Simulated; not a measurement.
Planning a run of the program on MgI2 (layers cut from the bulk crystal). The input:

```yaml
crystal:
  lattice:
    - [4.1296737087, 0.0, 0.0]
    - [-2.0648368543, 3.576402341, 0.0]
    - [0.0, 0.0, 43.6]
  atoms:
    - { symbol: I, position: [0.6666666667, 0.3333333333, 0.3829701957] }
    - { symbol: Mg, position: [0.0, 0.0, 0.421527199] }
    - { symbol: I, position: [0.3333333333, 0.6666666667, 0.4599921761] }
    - { symbol: I, position: [0.6666666667, 0.3333333333, 0.5400078239] }
    - { symbol: Mg, position: [0.0, 0.0, 0.578472801] }
    - { symbol: I, position: [0.3333333333, 0.6666666667, 0.6170298043] }
  periodic: [true, true, false]
kpoints:
  mp_grid: { grid: [9, 9, 1] }
hamiltonian:
  xc: pbe
  pseudopotentials: { kind: paw, paw: { folder: soft_1 } }
scf:
  occupations: { method: fixed }
gw:
  n_empty_bands: 369
  ecut_chi: 100
  qp_bands: [v1, c1]
  qp_kpoints: []
  bse:
    transition_bands: [v10, c6]
    qp_source: scissors
    spin: both
    broadening: 0.05
    e_max: 9
    de: 0.1
    n_excitons: 12
    scissors: 1.909
```

```sh
dft run input.yaml --threads 3 --pin off --max-ram 92160MiB --backend cuda --events-out ev --progress --plain --runs-dir out --devices 1 --max-vram 13GiB
```

Question: How long will it take on 1 × NVIDIA H100 80GB HBM3 (shared by 6 runs) with 3 threads of AMD EPYC 7R13 (Zen 3), shared host, and how much memory?

It took 98 s; on shared hardware allow 49 s to 3.3 min. Peak host memory was 5.8 GiB. The sizes that set the cost: 12409 plane waves a state, 12 irreducible k points, 413 bands summed, 1469 plane waves in the screening, 4860 rows in the electron-hole matrix and 9 SCF cycles.

The kernel grows as the square of the matrix size, and full diagonalisation as its cube.

[Paths, hosts, dates, memory and timing lines, banners, echoed tables and standing remarks are left out of the program output.]

[Logs are printed without paths, hosts, clocks, repeated set-up lines and the standing remarks that a program may print on its own settings, such as how far it seeks lower states.]

[Runs of the session that timed out or met a known fault of the program may be left out.]

[Cells called generated may have been cut or substituted from an entry of the Crystallography Open Database or the Materials Project.]

[Hosts, paths, dates, database ids (printed as entryN), source tags and the programs' standing remarks are cut or masked in the printed files.]
